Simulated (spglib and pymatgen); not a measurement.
## HfPd3: a form to analyse

Space group Pm-3m (No. 221); a = b = c = 3.979 Å, α = β = γ = 90.00°

```
atom  site  symmetry       x       y       z
----  ----  --------  ------  ------  ------
Hf      1a      m-3m  0.0000  0.0000  0.0000
Pd      3c    4/mm.m  0.0000  0.5000  0.5000
```

Problem. Which lines does a powder of this crystal give with Co Kα radiation (λ = 1.79026 Å)?

Solution. Simulated powder pattern, Co Kα, λ = 1.79026 Å (kinematic, ideal powder, no thermal factors, no anomalous dispersion; the 30 strongest lines at most, above 1 %, up to 2θ = 90°):

```json
[
 {"2θ (°)": "26.00", "d (Å)": "3.979", "I/Imax (%)": "5.4", "hkl": "(100)"},
 {"2θ (°)": "37.11", "d (Å)": "2.813", "I/Imax (%)": "4.8", "hkl": "(110)"},
 {"2θ (°)": "45.87", "d (Å)": "2.297", "I/Imax (%)": "100", "hkl": "(111)"},
 {"2θ (°)": "53.48", "d (Å)": "1.989", "I/Imax (%)": "48", "hkl": "(200)"},
 {"2θ (°)": "60.41", "d (Å)": "1.779", "I/Imax (%)": "3.0", "hkl": "(210)"},
 {"2θ (°)": "66.89", "d (Å)": "1.624", "I/Imax (%)": "2.3", "hkl": "(211)"},
 {"2θ (°)": "79.04", "d (Å)": "1.407", "I/Imax (%)": "31", "hkl": "(220)"},
 {"2θ (°)": "84.90", "d (Å)": "1.326", "I/Imax (%)": "1.7", "hkl": "(221)+(300)"}
]
```

Structure: Materials Project mp-1007656, relaxed with DFT. (spglib and pymatgen; tolerance 0.01 Å.)
